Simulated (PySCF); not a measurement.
Gas-phase reaction: 2 SnH2F2 + H2 ⇌ 2 SnH3F + 2 F

Energies from PySCF, thermal terms from the rigid-rotor harmonic-oscillator model, ideal gas at 1 bar. † marks an energy on the PBE0/def2-TZVP geometry and frequencies; other levels use their own. MP2 and CCSD(T) freeze the core. Open shells (unrestricted): F (multiplicity 2, electronic degeneracy 6); the rest are closed-shell singlets. Spin-orbit splitting is ignored; it lowers the true energy and changes the entropy of F. Sn: scalar-relativistic def2 core potential, no spin-orbit coupling. SnH2F2, SnH3F: computed as isolated molecules; such fragments, hydroxides, amides, oligomers or adducts are transient or little studied in the gas. MP2 isn't extrapolated to the basis-set limit; its ΔH°(298 K) is 776.8 kJ in def2-SVP and 828.6 kJ in def2-TZVPP. CCSD(T) isn't extrapolated to the basis-set limit; its ΔH°(298 K) is 712.9 kJ in def2-SVP and 764.6 kJ in def2-TZVPP. The harmonic model lacks anharmonicity and excited electronic states, which grow with temperature; levels with a mode under 35 cm⁻¹ are left out.

| level | ΔE electronic, kJ | ΔH°(298 K), kJ | ΔS°(298 K), J/K | ΔG°(600 K), kJ |
|---|---|---|---|---|
| BLYP/def2-TZVP† | 815 | 812 | 136 | 732 |
| CCSD(T)/def2-SVP† | 716 | 713 | 136 | 632 |
| CCSD(T)/def2-TZVPP† | 768 | 765 | 136 | 684 |
| MP2/def2-TZVPP† | 832 | 829 | 136 | 748 |
| PBE/def2-TZVP† | 827 | 824 | 136 | 743 |
| PBE0/def2-QZVP† | 776 | 773 | 136 | 692 |
| PBE0/def2-SVP† | 734 | 731 | 136 | 650 |
| PBE0/def2-TZVP | 768 | 765 | 136 | 684 |
| r2SCAN/def2-TZVP† | 799 | 796 | 136 | 716 |
| ωB97M-V/def2-TZVP† | 789 | 786 | 136 | 706 |
ΔH° is lowest at CCSD(T)/def2-SVP† and highest at MP2/def2-TZVPP†. No reference value is set beside these.
